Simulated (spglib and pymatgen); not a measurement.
Space group P6₃/mmc (No. 194); a = 4.7776 Å, b = 4.7776 Å, c = 3.7568 Å, α = 90.00°, β = 90.00°, γ = 120.00°

```csv
atom,site,symmetry,x,y,z
Be,6h,mm2,0.1609,0.3217,0.2500
Ru,2d,-6m2,0.6667,0.3333,0.2500
```

**Question.** Do the factor-group analysis of the Γ-point phonons.

**Answer.** Point group 6/mmm, 8 atoms in the primitive cell, 24 modes. Γ = A1g + A2g + 2B1g + E1g + 3E2g + 2A2u + B1u + B2u + 3E1u + E2u. Acoustic: A2u + E1u. IR active: A2u + 2E1u. Raman active: A1g + E1g + 3E2g. Silent: A2g + 2B1g + B1u + B2u + E2u. (Labels as in phonopy's character tables, standard setting.)

Coordinates from mp-984612 of the Materials Project (computed, not measured). (spglib and pymatgen; tolerance 0.01 Å.)
